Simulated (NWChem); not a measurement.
```json
[
 {"": "A", "SMILES": "C[S][In]([Cl])[Cl]", "formula": "CH3Cl2InS", "geometry optimised at": "PBE0/def2-SVP"},
 {"": "B", "SMILES": "[ZnH][I]", "formula": "ZnHI", "geometry optimised at": "PBE0/def2-SVP"},
 {"": "C", "SMILES": "[Br][In]([OH])[Br]", "formula": "InHOBr2", "geometry optimised at": "PBE-D3(BJ)/def2-SVP"},
 {"": "D", "SMILES": "[NH2][Sn][F]", "formula": "SnNH2F, singlet", "geometry optimised at": "PBE-D3(BJ)/def2-SVP"}
]
```

### Question
Rank by dipole moment, lowest first, as NWChem gives it at TPSS/3-21G, non-relativistic. Flexible species stand in one conformer each, which need not be the lowest.

### Answer
B (1.18 D), C (2.10 D), D (2.41 D), A (2.99 D)
